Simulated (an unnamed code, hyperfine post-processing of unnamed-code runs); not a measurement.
# NaCa3MgFeSi4O14: working out a paramagnetic 29Si shift

A spin-polarised calculation (DFT, PBEsol+U, plane-wave PAW, default files (PAW set soft_2), collinear spin, scalar-relativistic; the unnamed code) with all Fe moments parallel (S = 2.5 each) puts a spin density ρ↑ − ρ↓ of 0.1001 e/Å³, counted along the moments, at one Si nucleus (1 Fe through links of 123° (1)). Take g = 2, spin-only moments and Θ = 0 K (a pure Curie law); γ/2π of 29Si is -8.4655 MHz/T.

**Task.** Find the contact field, the hyperfine constant and the contact shift at 340 K and 380 K, supposing that the crystal is a paramagnet with these local moments at both.

1. A spin density ρ_s carries a moment density μB ρ_s, and the contact field is B_c = (2μ₀/3) μB ρ_s. For 1 e/Å³ that is 7.769 T, so B_c = 0.7777 T.

2. With H = A S·I summed over the ions, A = γB_c/(2πS) = -8.4655 × 0.7777 / 2.5 = -2.63 MHz.

3. In a field B0 the paramagnet reaches only a fraction of saturation, M/M_sat = g μB (S + 1) B0 / [3 k_B (T − Θ)]. At 340 K this is 4.6098e-03 per tesla, or 4.33 % at 9.4 T.

4. The shift is that fraction of B_c over B0, so B0 drops out: δ = 0.7777 × 4.6098e-03 × 10⁶ = 3590 ppm at 340 K.

5. At 380 K it scales by (340 − Θ)/(380 − Θ) = 0.895, to 3210 ppm.

6. The sign says that the spin at the nucleus is parallel to the Fe moments, as where half-filled orbitals delocalise onto the site. Over this level and the 2 others of the session's ladder with the same moment and an open gap (any hybrids aside), the field runs from 0.690 to 0.778 T. Orbital and pseudocontact parts are not included.

Measured cost of this study's runs, whether or not they are used above (unnamed code, NaCa3MgFeSi4O14, 24 atoms), all on 4 threads of AMD EPYC 9R45 (Zen 5), shared host:

| run | level | charge | k-mesh | cutoff | wall time |
| --- | --- | --- | --- | --- | --- |
| relaxation of atoms and fields at the nuclei | PBEsol+U, spin-polarised | 0 | 4×3×3 | 420 eV | 80 s |
| SCF and fields at the nuclei | PBEsol+U, spin-polarised | 0 | 5×3×3 | 420 eV | 26 s |
| SCF and fields at the nuclei | LDA+U, spin-polarised | 0 | 5×3×3 | 420 eV | 19 s |
| SCF and fields at the nuclei | r2SCAN+U, spin-polarised | 0 | 5×3×3 | 500 eV | 45 s |
| SCF and fields at the nuclei (altered settings) | PBEsol+U, spin-polarised | -1 | 5×3×3 | 420 eV | 37 s |

[Hosts, paths, dates, database ids (printed as entryN), source tags and the programs' standing remarks are cut or masked in the printed files.]
